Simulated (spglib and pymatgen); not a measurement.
Space group P6₃/mmc (No. 194); a = b = 3.0161 Å, c = 12.2295 Å, α = β = 90.00°, γ = 120.00°

| atom | site | symmetry | x | y | z |
|---|---|---|---|---|---|
| Cr | 2a | -3m. | 0.0000 | 0.0000 | 0.0000 |
| Au | 2c | -6m2 | 0.3333 | 0.6667 | 0.2500 |
| O | 4f | 3m. | 0.3333 | 0.6667 | 0.0801 |

### Question
Do the factor-group analysis of the Γ-point phonons.

### Answer
Point group 6/mmm, 8 atoms in the primitive cell, 24 modes. Γ = A1g + 2B1g + E1g + 2E2g + 3A2u + 2B2u + 3E1u + 2E2u. Acoustic: A2u + E1u. IR active: 2A2u + 2E1u. Raman active: A1g + E1g + 2E2g. Silent: 2B1g + 2B2u + 2E2u. (Labels as in phonopy's character tables, standard setting.)

The structure is the DFT-relaxed one (GGA, GGA+U or r2SCAN) of Materials Project entry mp-997159. By spglib and pymatgen, symprec 0.01 Å.
